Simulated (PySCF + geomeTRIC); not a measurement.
All values below come from BP86-D3(BJ)/def2-SVP (PySCF + geomeTRIC). fastk is a local helper that only speeds up exchange builds. No frequencies were computed at this level.

```python
import json, numpy as np
from pyscf import gto, dft
from fastk import lowrank_exchange
atoms = """
Hf    -0.056956    -0.128474     0.117440
O     -1.176342     0.575103     1.451955
H     -1.003075     1.519002     1.540488
O      1.070540     1.296111    -0.402058
H      2.004780     1.072404    -0.342099
N     -1.186395    -0.772310    -1.418676
H     -1.131813    -0.189302    -2.258537
H     -2.184868    -0.856794    -1.207801
N      1.095172    -1.610216     0.864186
H      0.972087    -2.521534     0.414618
H      0.930544    -1.773004     1.862260
"""
def scf(charge, spin, dm0=None):
    mol = gto.M(atom=atoms, basis='def2-svp', ecp={'Hf': 'def2-svp'}, charge=charge, spin=spin, verbose=3, max_memory=10080)
    mf = dft.KS(mol, xc='bp86').density_fit(auxbasis="def2-universal-jkfit")
    mf.disp = 'd3bj'
    mf.grids.level = 3
    mf.conv_tol = 1e-8
    mf.max_cycle = 120
    mf.level_shift = 0.25
    mf.kernel(dm0)
    if not mf.converged:
        mf = mf.newton().run(mf.mo_coeff, mf.mo_occ).undo_soscf()
    return mf
mf = scf(0, 0)
from pyscf.geomopt.geometric_solver import kernel as optimize
path = []
done, mol = optimize(mf, maxsteps=120, assert_convergence=False, callback=lambda env: path.append((env["energy"], bool(env["g_scanner"].converged))))
res = dict(converged=bool(done and path[-1][1]), energy=path[-1][0], path=[e for e, c in path], xyz=mol.atom_coords(unit="Angstrom").tolist(), nao=mol.nao)
json.dump(res, open("result.json", "w"))
```

Output:

```
[...]
Step   36 : Displace = 1.096e-04/2.394e-04 (rms/max) Trust = 1.000e-04 (=) Grad = 1.883e-04/4.816e-04 (rms/max) E (change) = -311.6892200753 (-3.007e-08) Quality = 0.046
Step   37 : Displace = 1.025e-04/2.250e-04 (rms/max) Trust = 1.000e-04 (=) Grad = 1.887e-04/4.811e-04 (rms/max) E (change) = -311.6892201793 (-1.040e-07) Quality = 0.161
Step   38 : Displace = 1.051e-04/2.308e-04 (rms/max) Trust = 1.000e-04 (=) Grad = 1.882e-04/4.819e-04 (rms/max) E (change) = -311.6892202571 (-7.776e-08) Quality = 0.115
Step   39 : Displace = 1.012e-04/2.213e-04 (rms/max) Trust = 1.000e-04 (=) Grad = 1.885e-04/4.817e-04 (rms/max) E (change) = -311.6892203539 (-9.686e-08) Quality = 0.148
Step   40 : Displace = 1.017e-04/2.239e-04 (rms/max) Trust = 1.000e-04 (=) Grad = 1.881e-04/4.821e-04 (rms/max) E (change) = -311.6892204350 (-8.113e-08) Quality = 0.119
Step   41 : Displace = 1.010e-04/2.218e-04 (rms/max) Trust = 1.000e-04 (=) Grad = 1.887e-04/4.821e-04 (rms/max) E (change) = -311.6892205027 (-6.770e-08) Quality = 0.098
Step   42 : Displace = 9.822e-05/2.160e-04 (rms/max) Trust = 1.000e-04 (=) Grad = 1.878e-04/4.830e-04 (rms/max) E (change) = -311.6892205867 (-8.391e-08) Quality = 0.123
Step   43 : Displace = 1.039e-04/2.277e-04 (rms/max) Trust = 1.000e-04 (=) Grad = 1.878e-04/4.830e-04 (rms/max) E (change) = -311.6892206586 (-7.193e-08) Quality = 0.098
Step   44 : Displace = 9.987e-05/2.189e-04 (rms/max) Trust = 1.000e-04 (=) Grad = 1.875e-04/4.835e-04 (rms/max) E (change) = -311.6892207335 (-7.489e-08) Quality = 0.104
Step   45 : Displace = 9.984e-05/2.185e-04 (rms/max) Trust = 1.000e-04 (=) Grad = 1.877e-04/4.833e-04 (rms/max) E (change) = -311.6892207982 (-6.472e-08) Quality = 0.088
Step   46 : Displace = 9.769e-05/2.136e-04 (rms/max) Trust = 1.000e-04 (=) Grad = 1.872e-04/4.840e-04 (rms/max) E (change) = -311.6892208706 (-7.240e-08) Quality = 0.100
Step   47 : Displace = 1.029e-04/2.246e-04 (rms/max) Trust = 1.000e-04 (=) Grad = 1.870e-04/4.841e-04 (rms/max) E (change) = -311.6892209830 (-1.124e-07) Quality = 0.144
Step   48 : Displace = 9.983e-05/2.176e-04 (rms/max) Trust = 1.000e-04 (=) Grad = 1.870e-04/4.840e-04 (rms/max) E (change) = -311.6892210124 (-2.944e-08) Quality = 0.038
Step   49 : Displace = 9.513e-05/2.068e-04 (rms/max) Trust = 1.000e-04 (=) Grad = 1.867e-04/4.845e-04 (rms/max) E (change) = -311.6892210800 (-6.753e-08) Quality = 0.091
Step   50 : Displace = 1.020e-04/2.220e-04 (rms/max) Trust = 1.000e-04 (=) Grad = 1.867e-04/4.842e-04 (rms/max) E (change) = -311.6892211492 (-6.921e-08) Quality = 0.085
Step   51 : Displace = 9.796e-05/2.122e-04 (rms/max) Trust = 1.000e-04 (=) Grad = 1.865e-04/4.847e-04 (rms/max) E (change) = -311.6892212145 (-6.532e-08) Quality = 0.083
Step   52 : Displace = 9.740e-05/2.111e-04 (rms/max) Trust = 1.000e-04 (=) Grad = 1.865e-04/4.843e-04 (rms/max) E (change) = -311.6892212771 (-6.257e-08) Quality = 0.078
Step   53 : Displace = 9.819e-05/2.121e-04 (rms/max) Trust = 1.000e-04 (=) Grad = 1.862e-04/4.847e-04 (rms/max) E (change) = -311.6892213459 (-6.882e-08) Quality = 0.084
Step   54 : Displace = 9.737e-05/2.101e-04 (rms/max) Trust = 1.000e-04 (=) Grad = 1.865e-04/4.841e-04 (rms/max) E (change) = -311.6892214081 (-6.227e-08) Quality = 0.076
Step   55 : Displace = 9.491e-05/2.042e-04 (rms/max) Trust = 1.000e-04 (=) Grad = 1.860e-04/4.847e-04 (rms/max) E (change) = -311.6892214786 (-7.049e-08) Quality = 0.087
Step   56 : Displace = 1.008e-04/2.165e-04 (rms/max) Trust = 1.000e-04 (=) Grad = 1.864e-04/4.841e-04 (rms/max) E (change) = -311.6892215384 (-5.975e-08) Quality = 0.068
Step   57 : Displace = 9.706e-05/2.088e-04 (rms/max) Trust = 1.000e-04 (=) Grad = 1.857e-04/4.847e-04 (rms/max) E (change) = -311.6892215943 (-5.588e-08) Quality = 0.065
Step   58 : Displace = 9.619e-05/2.054e-04 (rms/max) Trust = 1.000e-04 (=) Grad = 1.857e-04/4.842e-04 (rms/max) E (change) = -311.6892216596 (-6.537e-08) Quality = 0.076
Step   59 : Displace = 9.833e-05/2.098e-04 (rms/max) Trust = 1.000e-04 (=) Grad = 1.853e-04/4.845e-04 (rms/max) E (change) = -311.6892217261 (-6.646e-08) Quality = 0.074
Step   60 : Displace = 9.529e-05/2.027e-04 (rms/max) Trust = 1.000e-04 (=) Grad = 1.853e-04/4.840e-04 (rms/max) E (change) = -311.6892218082 (-8.209e-08) Quality = 0.094
Step   61 : Displace = 9.985e-05/2.118e-04 (rms/max) Trust = 1.000e-04 (=) Grad = 1.850e-04/4.842e-04 (rms/max) E (change) = -311.6892218957 (-8.749e-08) Quality = 0.094
Step   62 : Displace = 9.478e-05/2.005e-04 (rms/max) Trust = 1.000e-04 (=) Grad = 1.850e-04/4.836e-04 (rms/max) E (change) = -311.6892219584 (-6.271e-08) Quality = 0.070
Step   63 : Displace = 9.911e-05/2.090e-04 (rms/max) Trust = 1.000e-04 (=) Grad = 1.846e-04/4.839e-04 (rms/max) E (change) = -311.6892220237 (-6.529e-08) Quality = 0.068
Step   64 : Displace = 9.494e-05/1.995e-04 (rms/max) Trust = 1.000e-04 (=) Grad = 1.848e-04/4.831e-04 (rms/max) E (change) = -311.6892220847 (-6.105e-08) Quality = 0.066
Step   65 : Displace = 9.914e-05/2.078e-04 (rms/max) Trust = 1.000e-04 (=) Grad = 1.843e-04/4.834e-04 (rms/max) E (change) = -311.6892221630 (-7.825e-08) Quality = 0.079
Step   66 : Displace = 9.468e-05/1.973e-04 (rms/max) Trust = 1.000e-04 (=) Grad = 1.846e-04/4.826e-04 (rms/max) E (change) = -311.6892222258 (-6.282e-08) Quality = 0.066
Step   67 : Displace = 9.510e-05/1.983e-04 (rms/max) Trust = 1.000e-04 (=) Grad = 1.840e-04/4.829e-04 (rms/max) E (change) = -311.6892222936 (-6.785e-08) Quality = 0.070
Step   68 : Displace = 9.817e-05/2.030e-04 (rms/max) Trust = 1.000e-04 (=) Grad = 1.844e-04/4.820e-04 (rms/max) E (change) = -311.6892223469 (-5.327e-08) Quality = 0.052
Step   69 : Displace = 9.526e-05/1.968e-04 (rms/max) Trust = 1.000e-04 (=) Grad = 1.836e-04/4.824e-04 (rms/max) E (change) = -311.6892224211 (-7.423e-08) Quality = 0.074
Step   70 : Displace = 9.722e-05/1.996e-04 (rms/max) Trust = 1.000e-04 (=) Grad = 1.836e-04/4.817e-04 (rms/max) E (change) = -311.6892224940 (-7.289e-08) Quality = 0.070
Step   71 : Displace = 9.796e-05/2.005e-04 (rms/max) Trust = 1.000e-04 (=) Grad = 1.832e-04/4.818e-04 (rms/max) E (change) = -311.6892225600 (-6.598e-08) Quality = 0.062
Step   72 : Displace = 9.367e-05/1.907e-04 (rms/max) Trust = 1.000e-04 (=) Grad = 1.832e-04/4.810e-04 (rms/max) E (change) = -311.6892226130 (-5.299e-08) Quality = 0.051
Step   73 : Displace = 9.976e-05/2.022e-04 (rms/max) Trust = 1.000e-04 (=) Grad = 1.828e-04/4.810e-04 (rms/max) E (change) = -311.6892226792 (-6.625e-08) Quality = 0.059
Step   74 : Displace = 9.478e-05/1.908e-04 (rms/max) Trust = 1.000e-04 (=) Grad = 1.829e-04/4.802e-04 (rms/max) E (change) = -311.6892227176 (-3.832e-08) Quality = 0.035
Step   75 : Displace = 9.429e-05/1.895e-04 (rms/max) Trust = 1.000e-04 (=) Grad = 1.823e-04/4.805e-04 (rms/max) E (change) = -311.6892227769 (-5.933e-08) Quality = 0.055
Step   76 : Displace = 9.607e-05/1.917e-04 (rms/max) Trust = 1.000e-04 (=) Grad = 1.823e-04/4.797e-04 (rms/max) E (change) = -311.6892228366 (-5.972e-08) Quality = 0.053
Step   77 : Displace = 9.987e-05/1.978e-04 (rms/max) Trust = 1.000e-04 (=) Grad = 1.820e-04/4.794e-04 (rms/max) E (change) = -311.6892228496 (-1.299e-08) Quality = 0.011
Step   78 : Displace = 9.254e-05/1.825e-04 (rms/max) Trust = 1.000e-04 (=) Grad = 1.822e-04/4.778e-04 (rms/max) E (change) = -311.6892229022 (-5.264e-08) Quality = 0.047
Step   79 : Displace = 9.557e-05/1.875e-04 (rms/max) Trust = 1.000e-04 (=) Grad = 1.815e-04/4.786e-04 (rms/max) E (change) = -311.6892229825 (-8.030e-08) Quality = 0.069
Step   80 : Displace = 1.021e-04/1.989e-04 (rms/max) Trust = 1.000e-04 (=) Grad = 1.816e-04/4.773e-04 (rms/max) E (change) = -311.6892230017 (-1.921e-08) Quality = 0.015
Step   81 : Displace = 9.438e-05/1.828e-04 (rms/max) Trust = 1.000e-04 (=) Grad = 1.811e-04/4.777e-04 (rms/max) E (change) = -311.6892230674 (-6.568e-08) Quality = 0.055
Step   82 : Displace = 9.730e-05/1.873e-04 (rms/max) Trust = 1.000e-04 (=) Grad = 1.810e-04/4.767e-04 (rms/max) E (change) = -311.6892231396 (-7.218e-08) Quality = 0.057
Step   83 : Displace = 9.617e-05/1.840e-04 (rms/max) Trust = 1.000e-04 (=) Grad = 1.807e-04/4.765e-04 (rms/max) E (change) = -311.6892232151 (-7.552e-08) Quality = 0.059
Step   84 : Displace = 9.245e-05/1.754e-04 (rms/max) Trust = 1.000e-04 (=) Grad = 1.805e-04/4.757e-04 (rms/max) E (change) = -311.6892232720 (-5.691e-08) Quality = 0.046
Step   85 : Displace = 9.773e-05/1.841e-04 (rms/max) Trust = 1.000e-04 (=) Grad = 1.802e-04/4.756e-04 (rms/max) E (change) = -311.6892233328 (-6.079e-08) Quality = 0.045
Step   86 : Displace = 1.001e-04/1.870e-04 (rms/max) Trust = 1.000e-04 (=) Grad = 1.801e-04/4.745e-04 (rms/max) E (change) = -311.6892233728 (-4.002e-08) Quality = 0.029
Step   87 : Displace = 1.026e-04/1.900e-04 (rms/max) Trust = 1.000e-04 (=) Grad = 1.797e-04/4.743e-04 (rms/max) E (change) = -311.6892233300 (+4.287e-08) Quality = -0.029
Step   88 : Displace = 1.001e-04/1.841e-04 (rms/max) Trust = 1.000e-04 (=) Grad = 1.796e-04/4.733e-04 (rms/max) E (change) = -311.6892233541 (-2.411e-08) Quality = 0.017
Step   89 : Displace = 1.026e-04/1.866e-04 (rms/max) Trust = 1.000e-04 (=) Grad = 1.792e-04/4.730e-04 (rms/max) E (change) = -311.6892233981 (-4.399e-08) Quality = 0.029
Step   90 : Displace = 9.219e-05/1.659e-04 (rms/max) Trust = 1.000e-04 (=) Grad = 1.792e-04/4.720e-04 (rms/max) E (change) = -311.6892234620 (-6.391e-08) Quality = 0.046
Step   91 : Displace = 9.996e-05/1.788e-04 (rms/max) Trust = 1.000e-04 (=) Grad = 1.787e-04/4.715e-04 (rms/max) E (change) = -311.6892235161 (-5.409e-08) Quality = 0.035
Step   92 : Displace = 9.484e-05/1.679e-04 (rms/max) Trust = 1.000e-04 (=) Grad = 1.787e-04/4.705e-04 (rms/max) E (change) = -311.6892235757 (-5.963e-08) Quality = 0.040
Step   93 : Displace = 9.461e-05/1.659e-04 (rms/max) Trust = 1.000e-04 (=) Grad = 1.782e-04/4.701e-04 (rms/max) E (change) = -311.6892236383 (-6.260e-08) Quality = 0.041
Step   94 : Displace = 9.587e-05/1.670e-04 (rms/max) Trust = 1.000e-04 (=) Grad = 1.784e-04/4.691e-04 (rms/max) E (change) = -311.6892236929 (-5.458e-08) Quality = 0.035
Step   95 : Displace = 9.459e-05/1.649e-04 (rms/max) Trust = 1.000e-04 (=) Grad = 1.777e-04/4.687e-04 (rms/max) E (change) = -311.6892237532 (-6.030e-08) Quality = 0.038
Step   96 : Displace = 9.601e-05/1.682e-04 (rms/max) Trust = 1.000e-04 (=) Grad = 1.780e-04/4.675e-04 (rms/max) E (change) = -311.6892238050 (-5.178e-08) Quality = 0.032
Step   97 : Displace = 9.122e-05/1.597e-04 (rms/max) Trust = 1.000e-04 (=) Grad = 1.772e-04/4.672e-04 (rms/max) E (change) = -311.6892238840 (-7.907e-08) Quality = 0.050
Step   98 : Displace = 9.990e-05/1.753e-04 (rms/max) Trust = 1.000e-04 (=) Grad = 1.770e-04/4.664e-04 (rms/max) E (change) = -311.6892239438 (-5.980e-08) Quality = 0.034
Step   99 : Displace = 9.514e-05/1.674e-04 (rms/max) Trust = 1.000e-04 (=) Grad = 1.767e-04/4.655e-04 (rms/max) E (change) = -311.6892239598 (-1.597e-08) Quality = 0.009
Step  100 : Displace = 9.229e-05/1.628e-04 (rms/max) Trust = 1.000e-04 (=) Grad = 1.764e-04/4.647e-04 (rms/max) E (change) = -311.6892239742 (-1.442e-08) Quality = 0.008
Step  101 : Displace = 9.906e-05/1.747e-04 (rms/max) Trust = 1.000e-04 (=) Grad = 1.761e-04/4.641e-04 (rms/max) E (change) = -311.6892240333 (-5.908e-08) Quality = 0.032
Step  102 : Displace = 9.446e-05/1.664e-04 (rms/max) Trust = 1.000e-04 (=) Grad = 1.758e-04/4.630e-04 (rms/max) E (change) = -311.6892240869 (-5.364e-08) Quality = 0.029
Step  103 : Displace = 9.211e-05/1.632e-04 (rms/max) Trust = 1.000e-04 (=) Grad = 1.754e-04/4.628e-04 (rms/max) E (change) = -311.6892241338 (-4.689e-08) Quality = 0.026
Step  104 : Displace = 9.681e-05/1.706e-04 (rms/max) Trust = 1.000e-04 (=) Grad = 1.753e-04/4.612e-04 (rms/max) E (change) = -311.6892241903 (-5.650e-08) Quality = 0.029
Step  105 : Displace = 1.003e-04/1.763e-04 (rms/max) Trust = 1.000e-04 (=) Grad = 1.747e-04/4.608e-04 (rms/max) E (change) = -311.6892242127 (-2.236e-08) Quality = 0.011
Step  106 : Displace = 9.312e-05/1.644e-04 (rms/max) Trust = 1.000e-04 (=) Grad = 1.746e-04/4.597e-04 (rms/max) E (change) = -311.6892242850 (-7.231e-08) Quality = 0.037
Step  107 : Displace = 9.034e-05/1.600e-04 (rms/max) Trust = 1.000e-04 (=) Grad = 1.741e-04/4.594e-04 (rms/max) E (change) = -311.6892243409 (-5.590e-08) Quality = 0.029
Step  108 : Displace = 9.668e-05/1.702e-04 (rms/max) Trust = 1.000e-04 (=) Grad = 1.738e-04/4.580e-04 (rms/max) E (change) = -311.6892244142 (-7.325e-08) Quality = 0.034
Step  109 : Displace = 9.790e-05/1.722e-04 (rms/max) Trust = 1.000e-04 (=) Grad = 1.733e-04/4.576e-04 (rms/max) E (change) = -311.6892244665 (-5.229e-08) Quality = 0.023
Step  110 : Displace = 9.022e-05/1.596e-04 (rms/max) Trust = 1.000e-04 (=) Grad = 1.731e-04/4.563e-04 (rms/max) E (change) = -311.6892245195 (-5.310e-08) Quality = 0.025
Step  111 : Displace = 1.020e-04/1.789e-04 (rms/max) Trust = 1.000e-04 (=) Grad = 1.727e-04/4.555e-04 (rms/max) E (change) = -311.6892245735 (-5.392e-08) Quality = 0.022
Step  112 : Displace = 1.001e-04/1.776e-04 (rms/max) Trust = 1.000e-04 (=) Grad = 1.724e-04/4.541e-04 (rms/max) E (change) = -311.6892246796 (-1.061e-07) Quality = 0.044
Step  113 : Displace = 1.013e-04/1.773e-04 (rms/max) Trust = 1.000e-04 (=) Grad = 1.719e-04/4.532e-04 (rms/max) E (change) = -311.6892247481 (-6.853e-08) Quality = 0.027
Step  114 : Displace = 9.406e-05/1.651e-04 (rms/max) Trust = 1.000e-04 (=) Grad = 1.716e-04/4.521e-04 (rms/max) E (change) = -311.6892247947 (-4.664e-08) Quality = 0.019
Step  115 : Displace = 9.398e-05/1.646e-04 (rms/max) Trust = 1.000e-04 (=) Grad = 1.712e-04/4.513e-04 (rms/max) E (change) = -311.6892248318 (-3.708e-08) Quality = 0.015
Step  116 : Displace = 1.002e-04/1.768e-04 (rms/max) Trust = 1.000e-04 (=) Grad = 1.708e-04/4.501e-04 (rms/max) E (change) = -311.6892249095 (-7.771e-08) Quality = 0.029
Step  117 : Displace = 9.967e-05/1.733e-04 (rms/max) Trust = 1.000e-04 (=) Grad = 1.703e-04/4.492e-04 (rms/max) E (change) = -311.6892249770 (-6.746e-08) Quality = 0.024
Converged! =D
```

Cost: roughly 40 core-minutes.
